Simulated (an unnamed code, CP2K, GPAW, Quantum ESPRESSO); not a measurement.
## Code comparison for CuAu3 (P1, 4 atoms in the cell)

Self-consistent single point, at a second geometry (lattice scaled by 0.98). First geometry:

```
CuAu3
1.0
    4.01290     0.00000     0.00000
    0.00000     4.01290     0.00000
    0.00000     0.00000     4.01290
Cu Au
1 3
Direct
  0.03001   0.00197   0.99895
  0.47407   0.49798   0.98153
  0.99489   0.51041   0.53102
  0.50104   0.98964   0.48850
```

Shared settings, as the unnamed code writes them: kpoints.mp_grid.grid = 5 5 5; scf.occupations.method = gaussian; scf.occupations.width = 0.1 eV. Potentials and cutoffs stand in the table.

| code | model | ΔF from the first geometry (meV/atom) | pressure (GPa) | largest force (eV/Å) | cutoff |
|---|---|---|---|---|---|
| GPAW | PBEsol, GPAW PAW datasets PBEsol (made by gpaw-setup) | 38.9 | 12.42 | 2.162 | 850 eV |
| unnamed code | PBEsol, PAW files made with PBE | 19.8 | 8.94 | 1.961 | default |
| Quantum ESPRESSO | PBEsol, GBRV 1.5 ultrasoft (PBESOL) pseudopotentials | 18.9 | 8.56 | 1.970 | 50 Ry |
| CP2K | PBEsol, GPW, DZVP-MOLOPT-PBE-GTH basis, GTH-PBE potentials (POTENTIAL_UZH) | 18.4 | 9.10 | – | grid 600 Ry |

Size of the force on each atom (eV/Å): Sizes of forces hide their directions.

```csv
code,Cu1,Au2,Au3,Au4
GPAW,0.850,2.162,1.940,0.939
unnamed code,0.772,1.961,1.762,0.854
Quantum ESPRESSO,0.781,1.970,1.770,0.855
```

A dash marks a value that a program does not give, or that is left out as unsure.

On the unnamed code's run: spin-orbit coupling is off. Spin polarisation is off.

The spread over the programs that give each value: ΔF from the first geometry within 20.5 meV/atom; pressure within 3.86 GPa; largest force within 0.201 eV/Å.

CP2K uses small atom-centred bases, whose incompleteness enters pressures, forces and empty levels differently from a plane-wave cutoff. The unnamed code's pressure is given at a fixed set of plane waves, as the other plane-wave codes print theirs; with its correction for the finite basis it is 9.03 GPa. In the pressure, GPAW (by 3.47) lies more than 1 GPa from the median of the plane-wave programs. In the force vectors, GPAW (by 0.192) lies more than 0.08 eV/Å from the median of the plane-wave programs.

The starting cell comes from a database of computed structures (which also holds hypothetical and non-ambient phases and stackings), without a prior relaxation at this level. Its atoms were displaced at random from the sites of space group no. 221. For this run, on top of that: lattice scaled by 0.98.

Keys are those of the unnamed code.
